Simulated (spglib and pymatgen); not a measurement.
Space group P4/nmm, origin choice 1 (No. 129); a = b = 4.372 Å, c = 7.975 Å, α = β = γ = 90.00°

```
atom  site  symmetry       x       y       z
----  ----  --------  ------  ------  ------
K       2c       4mm  0.0000  0.5000  0.3471
Mn      2a      -4m2  0.0000  0.0000  0.0000
As      2c       4mm  0.5000  0.0000  0.1707
```

Q: Generate every atomic position in the conventional cell.

A: 6 atoms, in fractional coordinates:

```tsv
atom	x	y	z
K	0.0000	0.5000	0.3471
K	0.5000	0.0000	0.6529
Mn	0.0000	0.0000	0.0000
Mn	0.5000	0.5000	0.0000
As	0.0000	0.5000	0.8293
As	0.5000	0.0000	0.1707
```

The structure is the DFT-relaxed one (GGA, GGA+U or r2SCAN) of Materials Project entry mp-21847. (spglib and pymatgen; tolerance 0.01 Å.)
